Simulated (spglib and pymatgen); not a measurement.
Ba$_{6}$Ga$_{5}$N: trigonal, a = 7.9618 Å, b = 7.9618 Å, c = 42.0594 Å, α = 90.00°, β = 90.00°, γ = 120.00°.

Q: Compute d for (2 -1 1) and (133) and their interplanar angle.

A: d(2 -1 1) = 3.963 Å, d(133) = 1.895 Å, angle between normals 75.5°; both lie in the zone [-6 -5 7].

Q: Give the spacings of the planes (0 1 -1) and (3 3 -2) and the angle between them.

A: d(0 1 -1) = 6.804 Å, d(3 3 -2) = 1.324 Å, angle between normals 30.3°; both lie in the zone [1 -3 -3].

Q: Give the spacings of the planes (230) and (3 3 -2) and the angle between them.

A: d(230) = 1.582 Å, d(3 3 -2) = 1.324 Å, angle between normals 7.5°; both lie in the zone [-6 4 -3].

The structure is the DFT-relaxed one (GGA, GGA+U or r2SCAN) of Materials Project entry mp-16859. Analysis: spglib and pymatgen, 0.01 Å.
